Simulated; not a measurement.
Input (MP2/STO-3G):

Input for the program:
```yaml
crystal:
  periodic: [false, false, false]
  atoms:
    - {symbol: Si, position_ang: [-0.00252809, 0.20600786, 1.26483190]}
    - {symbol: Si, position_ang: [0.00028961, -0.07169697, -1.09448491]}
    - {symbol: H, position_ang: [-1.11366971, -0.83677321, 1.45814679]}
    - {symbol: H, position_ang: [1.14538885, -0.79653817, 1.45610886]}
    - {symbol: H, position_ang: [0.02391269, -1.43144842, -1.75384508]}
    - {symbol: H, position_ang: [-1.18398486, 0.57133264, -1.77157706]}
    - {symbol: H, position_ang: [1.15969169, 0.61307477, -1.77369133]}
basis:
  gaussian:
    orbitals: STO-3G
total_charge: -1
magnetization: {spin_polarized: false}
correlation: {method: mp2, electrons: outside_noble_gas}
```

Problem. Predict the final energy.

Solution. -573.98661 Eh.
